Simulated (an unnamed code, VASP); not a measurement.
# Cross-check of SnTe2 between VASP and the unnamed code, part 2 of 2

Wanted: the spread between two codes on one cell, functional and k mesh. The cell is taken from a series of runs on this material, whose earlier steps may have relaxed, scaled, displaced or heated it; both programs get it as it stands.

VASP 6.6.1 and the unnamed code.

So far: Starting point; the unnamed code: zone-centre phonons, PBE.

## Step 3: VASP: zone-centre phonons, PBE

Level of this step: PBE; plane waves and PAW (Sn_d, Te) (VASP).

The same cell, functional, mesh and smearing now go to VASP, with its own data sets.

Lines of VASP's logs that name or quote its potential files are left out.

File INCAR:

```
SYSTEM = SnTe2
PREC = Accurate
ENCUT = 500
EDIFF = 1E-08
NELM = 120
ISMEAR = 1
SIGMA = 0.2
LREAL = .FALSE.
ALGO = Normal
GGA = PE
NBANDS = 19
LORBIT = 11
LWAVE = .FALSE.
LCHARG = .FALSE.
ISIF = 2
IBRION = 8
LASPH = .TRUE.
GGA_COMPAT = .FALSE.
NELMDL = -8
KPAR = 2
```

File POSCAR:

```
SnTe2
1.0
    3.8021824467      0.0000000000      0.0000000000
   -1.9010912234      3.3915701864      0.0000000000
    0.0000000000      0.0000000000     32.4109654800
Sn Te
1 2
Direct
    0.3375502425      0.6751004849      0.3085375537
    0.6645582122      0.3291164242      0.3738505375
    0.6645582122      0.3291164242      0.2432245699
```

File KPOINTS:

```
Automatic mesh
0
Gamma
12 12 1
0 0 0
```

PAW data sets: Sn_d and Te (PBE family, release 64).

Run with:

```
> mpirun -np 2 vasp_std
```

Numbers of over 12 decimals in the logs are rounded to 6 here.

What it wrote:

```text
[banner, memory and clock lines left out]
running    2 mpi-ranks, on    1 nodes
 distrk:  each k-point on    1 cores,    2 groups
 distr:  one band on    1 cores,    1 groups

 POSCAR found type information on POSCAR SnTe
 POSCAR found :  2 types and       3 ions
 LDA part: xc-table for (Slater+PW92), standard interpolation
 POSCAR, INCAR and KPOINTS ok, starting setup
 FFT: planning ... GRIDC
 FFT: planning ... GRID_SOFT
 FFT: planning ... GRID
 WAVECAR not read
 entering main loop
       N       E                     dE             d eps       ncg     rms          rms(c)
DAV:   1     0.156119858485E+03    0.15612E+03   -0.98996E+03  1978   0.967E+02
DAV:   2     0.486796186425E+01   -0.15125E+03   -0.14762E+03  2193   0.205E+02
DAV:   3    -0.931296096543E+01   -0.14181E+02   -0.14083E+02  2064   0.746E+01
DAV:   4    -0.983684803260E+01   -0.52389E+00   -0.52313E+00  2448   0.161E+01
DAV:   5    -0.984561183929E+01   -0.87638E-02   -0.87634E-02  2315   0.207E+00
DAV:   6    -0.984589653193E+01   -0.28469E-03   -0.28469E-03  2456   0.273E-01
DAV:   7    -0.984590643708E+01   -0.99052E-05   -0.99053E-05  2401   0.476E-02
DAV:   8    -0.984590683230E+01   -0.39522E-06   -0.39499E-06  2487   0.751E-03    0.610E+00
DAV:   9    -0.980542018922E+01    0.40487E-01   -0.65561E-02  2083   0.253E+00    0.367E+00
DAV:  10    -0.979449307716E+01    0.10927E-01   -0.58065E-02  2009   0.177E+00    0.285E-01
DAV:  11    -0.979417929433E+01    0.31378E-03   -0.65535E-03  1817   0.684E-01    0.223E-01
DAV:  12    -0.979409585893E+01    0.83435E-04   -0.34560E-04  2392   0.141E-01    0.103E-01
DAV:  13    -0.979400835070E+01    0.87508E-04   -0.12679E-04  1961   0.893E-02    0.527E-02
DAV:  14    -0.979399274834E+01    0.15602E-04   -0.76402E-05  2012   0.442E-02    0.111E-02
[...]
DAV:  23    -0.979424800172E+01   -0.11020E-05   -0.17716E-08  1615   0.376E-04    0.465E-04
DAV:  24    -0.979424857362E+01   -0.57190E-06   -0.38445E-09  1597   0.228E-04    0.141E-04
DAV:  25    -0.979424897669E+01   -0.40307E-06   -0.24751E-09  1456   0.165E-04    0.209E-04
DAV:  26    -0.979424911631E+01   -0.13963E-06    0.88609E-10  1665   0.832E-05    0.635E-05
DAV:  27    -0.979424919013E+01   -0.73816E-07    0.11910E-09  1402   0.555E-05    0.289E-05
DAV:  28    -0.979424920425E+01   -0.14119E-07    0.14190E-09  1422   0.331E-05    0.594E-06
DAV:  29    -0.979424921647E+01   -0.12220E-07    0.14015E-09  1239   0.261E-05    0.542E-06
DAV:  30    -0.979424921816E+01   -0.16908E-08    0.14395E-09  1165   0.164E-05
   1 F= -.97942492E+01 E0= -.97944459E+01  d E =0.590102E-03
 Linear response reoptimize wavefunctions to high precision
DAV:   1    -0.979424921940E+01   -0.12433E-08    0.14489E-09  1208   0.107E-05
DAV:   2    -0.979424921933E+01    0.74579E-10    0.14486E-09  1073   0.575E-06
DAV:   3    -0.979424921940E+01   -0.67303E-10    0.14499E-09   967   0.356E-06
 Linear response DOF=           6
 Linear response progress:
  Degree of freedom:   1/  6
       N       E                     dE             d eps       ncg     rms          rms(c)
RMM:   1    -0.209344003270E+00   -0.20934E+00    0.50159E-01  3309   0.117E+01
RMM:   2    -0.214157901309E+00   -0.48139E-02   -0.13008E-02  5005   0.844E-01    0.536E-02
RMM:   3    -0.214144150238E+00    0.13751E-04   -0.11820E-03  5384   0.229E-01    0.253E-02
RMM:   4    -0.213995766136E+00    0.14838E-03   -0.95034E-05  5633   0.688E-02    0.140E-02
RMM:   5    -0.213900454263E+00    0.95312E-04   -0.13036E-05  5392   0.257E-02    0.306E-03
RMM:   6    -0.213888779830E+00    0.11674E-04   -0.15615E-06  5963   0.972E-03    0.144E-03
RMM:   7    -0.213893325612E+00   -0.45458E-05   -0.11584E-07  5945   0.378E-03    0.178E-04
RMM:   8    -0.213892634689E+00    0.69092E-06    0.33262E-08  6065   0.158E-03    0.873E-05
RMM:   9    -0.213892666431E+00   -0.31742E-07    0.26369E-08  5927   0.710E-04    0.291E-05
RMM:  10    -0.213892615950E+00    0.50482E-07    0.42738E-08  6219   0.320E-04    0.119E-05
RMM:  11    -0.213892650387E+00   -0.34437E-07    0.30163E-08  6217   0.153E-04    0.972E-06
RMM:  12    -0.213892656681E+00   -0.62947E-08    0.24091E-08  6143   0.771E-05    0.290E-06
 first order change of Fermi-energy  -0.96665E-04
 force on displaced ion       1 direction 1 :  -2.124   0.002   0.000
 Linear response progress:
  Degree of freedom:   2/  6
       N       E                     dE             d eps       ncg     rms          rms(c)
RMM:   1    -0.209782756222E+00   -0.20978E+00    0.48525E-01  1925   0.115E+01
RMM:   2    -0.214751805319E+00   -0.49690E-02   -0.12936E-02  2885   0.840E-01    0.568E-02
RMM:   3    -0.214735610543E+00    0.16195E-04   -0.11789E-03  3119   0.228E-01    0.274E-02
RMM:   4    -0.214585893033E+00    0.14972E-03   -0.96312E-05  3262   0.683E-02    0.147E-02
RMM:   5    -0.214491018664E+00    0.94874E-04   -0.12985E-05  3203   0.261E-02    0.311E-03
RMM:   6    -0.214482976405E+00    0.80423E-05   -0.16082E-06  3534   0.947E-03    0.158E-03
RMM:   7    -0.214487359439E+00   -0.43830E-05   -0.24562E-07  3446   0.367E-03    0.251E-04
RMM:   8    -0.214486706668E+00    0.65277E-06   -0.13346E-08  3500   0.155E-03    0.899E-05
RMM:   9    -0.214486474090E+00    0.23258E-06   -0.65239E-09  3465   0.696E-04    0.319E-05
RMM:  10    -0.214486413317E+00    0.60773E-07    0.33743E-08  3609   0.312E-04    0.149E-05
RMM:  11    -0.214486449392E+00   -0.36076E-07    0.20031E-08  3538   0.155E-04    0.649E-06
RMM:  12    -0.214486440089E+00    0.93028E-08    0.54832E-09  3600   0.814E-05    0.397E-06
 first order change of Fermi-energy   0.37925E-01
 force on displaced ion       1 direction 2 :   0.000  -2.192   0.000
 Linear response progress:
  Degree of freedom:   3/  6
       N       E                     dE             d eps       ncg     rms          rms(c)
RMM:   1    -0.239428059888E+00   -0.23943E+00    0.33143E-01  1949   0.104E+01
RMM:   2    -0.244145870266E+00   -0.47178E-02   -0.14179E-02  2926   0.846E-01    0.123E-01
RMM:   3    -0.244082933788E+00    0.62936E-04   -0.12164E-03  3126   0.242E-01    0.637E-02
RMM:   4    -0.244006234757E+00    0.76699E-04   -0.16496E-04  3280   0.839E-02    0.507E-02
RMM:   5    -0.243825655473E+00    0.18058E-03   -0.64413E-05  3015   0.406E-02    0.124E-02
RMM:   6    -0.243807070424E+00    0.18585E-04   -0.66363E-06  3263   0.148E-02    0.564E-03
RMM:   7    -0.243828756517E+00   -0.21686E-04   -0.80992E-06  3165   0.683E-03    0.124E-03
RMM:   8    -0.243821100567E+00    0.76559E-05    0.15599E-06  3363   0.272E-03    0.747E-04
RMM:   9    -0.243820536427E+00    0.56414E-06   -0.20291E-06  3160   0.134E-03    0.232E-04
RMM:  10    -0.243820362220E+00    0.17421E-06    0.10615E-06  3373   0.612E-04    0.215E-04
RMM:  11    -0.243821101586E+00   -0.73937E-06   -0.28153E-07  3075   0.579E-04    0.794E-05
RMM:  12    -0.243820543245E+00    0.55834E-06   -0.25470E-07  3351   0.250E-04    0.532E-05
RMM:  13    -0.243820178687E+00    0.36456E-06   -0.47771E-08  3246   0.207E-04    0.332E-05
RMM:  14    -0.243820272113E+00   -0.93426E-07   -0.44486E-08  3285   0.134E-04    0.268E-05
RMM:  15    -0.243820248850E+00    0.23263E-07    0.15124E-08  3344   0.128E-04    0.990E-06
RMM:  16    -0.243820286110E+00   -0.37260E-07    0.36857E-09  3375   0.652E-05    0.719E-06
RMM:  17    -0.243820281429E+00    0.46814E-08    0.39708E-08  3256   0.390E-05    0.367E-06
 first order change of Fermi-energy  -0.35148E-03
 force on displaced ion       1 direction 3 :   0.000  -0.017  -2.794
 Linear response progress:
  Degree of freedom:   4/  6
       N       E                     dE             d eps       ncg     rms          rms(c)
RMM:   1    -0.404533119481E-01   -0.40453E-01    0.35970E-02  6326   0.825E-01
RMM:   2    -0.402078492788E-01    0.24546E-03   -0.20277E-03  5011   0.230E-01    0.350E-02
RMM:   3    -0.402316264951E-01   -0.23777E-04   -0.14909E-04  5728   0.648E-02    0.237E-02
RMM:   4    -0.402318448592E-01   -0.21836E-06   -0.11011E-05  5564   0.185E-02    0.103E-02
RMM:   5    -0.402292552000E-01    0.25897E-05   -0.18846E-06  5532   0.929E-03    0.161E-03
RMM:   6    -0.402229243366E-01    0.63309E-05   -0.32191E-07  6009   0.257E-03    0.438E-04
RMM:   7    -0.402212031270E-01    0.17212E-05   -0.21275E-07  5928   0.637E-04    0.216E-04
RMM:   8    -0.402210822629E-01    0.12086E-06    0.15984E-10  5929   0.219E-04    0.134E-04
RMM:   9    -0.402213423958E-01   -0.26013E-06   -0.13390E-08  5623   0.110E-04    0.304E-05
RMM:  10    -0.402213988403E-01   -0.56445E-07    0.63342E-08  6189   0.400E-05    0.913E-06
RMM:  11    -0.402213826035E-01    0.16237E-07    0.45342E-08  6042   0.156E-05    0.177E-06
RMM:  12    -0.402213830463E-01   -0.44276E-09   -0.23467E-08  6421   0.528E-06    0.778E-07
 first order change of Fermi-energy  -0.47869E-04
 force on displaced ion       2 direction 1 :  -1.069  -0.010   0.000
 Linear response progress:
  Degree of freedom:   5/  6
       N       E                     dE             d eps       ncg     rms          rms(c)
RMM:   1    -0.414139713585E-01   -0.41414E-01    0.37465E-02  3660   0.845E-01
RMM:   2    -0.410782276355E-01    0.33574E-03   -0.20709E-03  2911   0.236E-01    0.378E-02
RMM:   3    -0.411087930422E-01   -0.30565E-04   -0.14731E-04  3339   0.665E-02    0.258E-02
RMM:   4    -0.411158405351E-01   -0.70475E-05   -0.11419E-05  3254   0.187E-02    0.117E-02
RMM:   5    -0.411225243006E-01   -0.66838E-05   -0.19704E-06  3256   0.983E-03    0.254E-03
RMM:   6    -0.411213941441E-01    0.11302E-05   -0.22168E-07  3373   0.288E-03    0.157E-03
RMM:   7    -0.411191639821E-01    0.22302E-05   -0.15923E-08  3226   0.143E-03    0.355E-04
RMM:   8    -0.411182857418E-01    0.87824E-06   -0.16327E-08  3350   0.455E-04    0.627E-05
RMM:   9    -0.411184442635E-01   -0.15852E-06   -0.30656E-09  3484   0.141E-04    0.270E-05
RMM:  10    -0.411184978303E-01   -0.53567E-07    0.93532E-08  3532   0.498E-05    0.843E-06
RMM:  11    -0.411184935407E-01    0.42896E-08    0.50779E-08  3539   0.187E-05    0.275E-06
 first order change of Fermi-energy  -0.18963E-01
 force on displaced ion       2 direction 2 :   0.000  -1.178  -0.025
 Linear response progress:
  Degree of freedom:   6/  6
       N       E                     dE             d eps       ncg     rms          rms(c)
RMM:   1    -0.775145711432E-01   -0.77515E-01    0.61830E-02  3578   0.981E-01
RMM:   2    -0.772167253303E-01    0.29785E-03   -0.30450E-03  3114   0.254E-01    0.822E-02
RMM:   3    -0.772456358355E-01   -0.28911E-04   -0.19579E-04  3160   0.743E-02    0.471E-02
RMM:   4    -0.772759138231E-01   -0.30278E-04   -0.36470E-05  3033   0.336E-02    0.159E-02
RMM:   5    -0.772760756439E-01   -0.16182E-06   -0.78394E-06  3268   0.128E-02    0.123E-02
RMM:   6    -0.772716216497E-01    0.44540E-05   -0.24392E-06  3067   0.702E-03    0.548E-03
RMM:   7    -0.772682654693E-01    0.33562E-05   -0.28567E-07  3154   0.306E-03    0.532E-04
RMM:   8    -0.772689004529E-01   -0.63498E-06   -0.64390E-08  3162   0.938E-04    0.380E-04
RMM:   9    -0.772694215790E-01   -0.52113E-06   -0.25851E-09  3194   0.477E-04    0.165E-04
RMM:  10    -0.772696784007E-01   -0.25682E-06    0.29851E-08  3325   0.207E-04    0.778E-05
RMM:  11    -0.772698137022E-01   -0.13530E-06    0.95230E-08  2931   0.262E-04    0.615E-05
RMM:  12    -0.772699525304E-01   -0.13883E-06   -0.12709E-07  3295   0.126E-04    0.283E-05
RMM:  13    -0.772701111565E-01   -0.15863E-06    0.71450E-08  3213   0.110E-04    0.146E-05
RMM:  14    -0.772701628726E-01   -0.51716E-07    0.44877E-08  3327   0.641E-05    0.764E-06
RMM:  15    -0.772701901379E-01   -0.27265E-07   -0.23505E-08  3426   0.455E-05    0.675E-06
RMM:  16    -0.772701934022E-01   -0.32642E-08    0.46585E-09  3290   0.276E-05    0.274E-06
 first order change of Fermi-energy   0.99145E-01
 force on displaced ion       2 direction 3 :   0.000  -0.026  -2.496
 Linear response finished
```

OUTCAR, selected parts (step 3):

```text
ion  position               nearest neighbor table
   1  0.338  0.675  0.309-   2 3.07   3 3.07   2 3.08   3 3.08   2 3.08   3 3.08
   2  0.665  0.329  0.374-   1 3.07   1 3.08   1 3.08
   3  0.665  0.329  0.243-   1 3.07   1 3.08   1 3.08

  LATTYP: Found a base centered orthorhombic cell.
 ALAT       =     3.8021824467
 B/A-ratio  =     1.7840123318
 C/A-ratio  =     8.5243056940

 Subroutine GETGRP returns: Found  4 space group operations
 (whereof  2 operations were pure point group operations)

The static configuration has the point symmetry C_1h.
 The point group associated with its full space group is C_2v.

 Found     43 irreducible k-points:

   k-points           NKPTS =     43   k-points in BZ     NKDIM =     43   number of bands    NBANDS=     19

   dimension x,y,z NGX =    28 NGY =   28 NGZ =  240
   dimension x,y,z NGXF=    56 NGYF=   56 NGZF=  480

   ENCUT  =  500.0 eV  36.75 Ry    6.06 a.u.   6.93  7.09 59.09*2*pi/ulx,y,z

   NELECT =      26.0000    total number of electrons

 k-points in reciprocal lattice and weights: Automatic mesh
   0.00000000  0.00000000  0.00000000       0.007
   0.08333333  0.00000000  0.00000000       0.028
   0.16666667 -0.00000000  0.00000000       0.028
   0.25000000  0.00000000  0.00000000       0.028
   0.33333333  0.00000000  0.00000000       0.028
   0.41666667  0.00000000  0.00000000       0.028
   0.50000000  0.00000000  0.00000000       0.014
   0.00000000  0.08333333  0.00000000       0.014
   0.08333333  0.08333333  0.00000000       0.028
[...]
0.16666667  0.41666667  0.00000000       0.014
   0.00000000  0.50000000  0.00000000       0.007

 average (electrostatic) potential at core
       1-109.4857       2 -96.7948       3 -96.7948

  Total       -0.5737657     -0.2870437      0.0021492      0.0000000      0.0000000      0.0000000
  in kB       -2.1994771     -1.1003550      0.0082387      0.0000000      0.0000000      0.0000000
  external PRESSURE =      -1.0971978 kB  Pullay stress =       0.0000000 kB

  energy-cutoff  :      500.00
  volume of cell :      417.95
      direct lattice vectors                 reciprocal lattice vectors
     3.802182447  0.000000000  0.000000000     0.263006843  0.147424341  0.000000000
    -1.901091223  3.391570186  0.000000000     0.000000000  0.294848682  0.000000000
     0.000000000  0.000000000 32.410965480     0.000000000  0.000000000  0.030853755

 POSITION                                       TOTAL-FORCE (eV/Angst)
 -----------------------------------------------------------------------------------
      0.00000      2.28965     10.00000        -0.000000      0.000051      0.000000
      1.90109      1.11622     12.11686         0.000000     -0.000026      0.003405
      1.90109      1.11622      7.88314         0.000000     -0.000026     -0.003405
 -----------------------------------------------------------------------------------
    total drift:                               -0.000000      0.000554      0.000052

 Eigenvectors and eigenvalues of the dynamical matrix
 ----------------------------------------------------

   1 f  =    2.895789 THz    18.194779 2PiTHz   96.593123 cm-1    11.976016 meV
             X         Y         Z           dx          dy          dz
      0.000000  2.289651 10.000000     0.000000   -0.000000   -0.828259
      1.901091  1.116221 12.116857    -0.000000    0.009591    0.396108
      1.901091  1.116221  7.883143     0.000000   -0.009591    0.396108

   2 f  =    2.637602 THz    16.572542 2PiTHz   87.980929 cm-1    10.908240 meV
             X         Y         Z           dx          dy          dz
      0.000000  2.289651 10.000000     0.000000   -0.215413   -0.000000
      1.901091  1.116221 12.116857    -0.000000    0.102892    0.682797
      1.901091  1.116221  7.883143    -0.000000    0.102892   -0.682797

   3 f  =    2.561671 THz    16.095453 2PiTHz   85.448146 cm-1    10.594215 meV
             X         Y         Z           dx          dy          dz
      0.000000  2.289651 10.000000     0.000000   -0.798984    0.000000
      1.901091  1.116221 12.116857    -0.000000    0.383438   -0.183815
      1.901091  1.116221  7.883143    -0.000000    0.383438    0.183815

   4 f  =    2.524075 THz    15.859234 2PiTHz   84.194094 cm-1    10.438733 meV
             X         Y         Z           dx          dy          dz
      0.000000  2.289651 10.000000     0.828398    0.000000    0.000000
      1.901091  1.116221 12.116857    -0.396079   -0.000000    0.000000
      1.901091  1.116221  7.883143    -0.396079   -0.000000   -0.000000

   5 f  =    1.560456 THz     9.804634 2PiTHz   52.051208 cm-1     6.453524 meV
             X         Y         Z           dx          dy          dz
      0.000000  2.289651 10.000000    -0.000000   -0.000000   -0.011446
      1.901091  1.116221 12.116857     0.000000   -0.707042    0.005154
      1.901091  1.116221  7.883143    -0.000000    0.707042    0.005154

   6 f  =    1.447425 THz     9.094437 2PiTHz   48.280886 cm-1     5.986064 meV
             X         Y         Z           dx          dy          dz
      0.000000  2.289651 10.000000     0.000000    0.000000    0.000000
      1.901091  1.116221 12.116857     0.707107    0.000000   -0.000000
      1.901091  1.116221  7.883143    -0.707107   -0.000000   -0.000000

   7 f/i=    0.006425 THz     0.040368 2PiTHz    0.214307 cm-1     0.026571 meV
             X         Y         Z           dx          dy          dz
      0.000000  2.289651 10.000000    -0.000000   -0.561447    0.000000
      1.901091  1.116221 12.116857    -0.000000   -0.585140   -0.000389
      1.901091  1.116221  7.883143    -0.000000   -0.585140    0.000389

   8 f/i=    0.010119 THz     0.063579 2PiTHz    0.337530 cm-1     0.041848 meV
             X         Y         Z           dx          dy          dz
      0.000000  2.289651 10.000000     0.560140   -0.000000   -0.000000
      1.901091  1.116221 12.116857     0.585766   -0.000000   -0.000000
      1.901091  1.116221  7.883143     0.585766   -0.000000   -0.000000

   9 f/i=    0.011303 THz     0.071019 2PiTHz    0.377026 cm-1     0.046745 meV
             X         Y         Z           dx          dy          dz
      0.000000  2.289651 10.000000     0.000000    0.000000    0.560228
      1.901091  1.116221 12.116857     0.000000   -0.000265    0.585724
      1.901091  1.116221  7.883143     0.000000    0.000265    0.585724

 ELASTIC MODULI CONTR FROM IONIC RELAXATION (kBar)
 Direction    XX          YY          ZZ          XY          YZ          ZX
 --------------------------------------------------------------------------------
 XX         -61.8128    -32.8154    -73.5948      0.0000     -0.0000      0.0000
 YY         -32.8154    -62.9033    -79.9487      0.0000      0.0000      0.0000
 ZZ         -73.5948    -79.9487   -124.3630      0.0000      0.0000      0.0000
 XY           0.0000      0.0000      0.0000     -6.8505     -0.0000     -0.0000
 YZ          -0.0000      0.0000      0.0000     -0.0000     -4.3134      0.0000
 ZX           0.0000      0.0000      0.0000     -0.0000      0.0000    -67.1412
 --------------------------------------------------------------------------------
```

## Step 4: Side by side

Known differences besides the potentials themselves: the unnamed code cuts the interaction across the vacuum, VASP repeats the sheet without a dipole correction; the data sets hold 46 valence electrons in the unnamed code (on its PAW soft_1 files) and 26 in VASP; the cutoff is 420 eV in the unnamed code and 500 eV in VASP. Total energies have different zeros and are not compared.

The two programs side by side:

```tsv
quantity	unnamed code	VASP	difference
optical mode 1 (cm⁻¹)	48.0	48.3	-0.2
optical mode 2 (cm⁻¹)	51.9	52.1	-0.27 %
optical mode 3 (cm⁻¹)	83.4	84.2	-0.90 %
optical mode 4 (cm⁻¹)	85.1	85.4	-0.45 %
optical mode 5 (cm⁻¹)	87.8	88.0	-0.24 %
optical mode 6 (cm⁻¹)	95.6	96.6	-1.06 %
```

Modes are paired by rising frequency, not by their patterns, so a pair may set unlike modes beside each other; they are those without the splitting of longitudinal modes. Where the cell holds vacuum, a pressure given here is an average over it and none of the material.

## Step 5: Results

- r.m.s. difference of the optical zone-centre modes, each program's sorted by frequency (zone-centre phonons, PBE): 0.56 cm⁻¹
- difference in optical mode 6 (zone-centre phonons, PBE): -1.1 %

**Reading.** The r.m.s. difference of the optical zone-centre modes, each program's sorted by frequency is 0.56 cm⁻¹ (zone-centre phonons, PBE). The data sets hold unlike numbers of valence electrons (46 in the unnamed code and 26 in VASP), so part of the differences may come from the potentials. Among the rows given in per cent, the largest difference of the zone-centre phonons, PBE pair is in optical mode 6, -1.1 %. How closely two codes agree says nothing of how well the functional describes the real material.

[Lines on the potential files, build, host, timing and source positions are cut from VASP's logs without a mark.]

[Logs are printed without paths, hosts, clocks, repeated set-up lines and the standing remarks that a program may print on its own settings, such as how far it seeks lower states.]

[Hosts, paths, dates, database ids (printed as entryN), source tags and the programs' standing remarks are cut or masked in the printed files.]

[VASP runs that did not converge can be left out without a line of their own.]
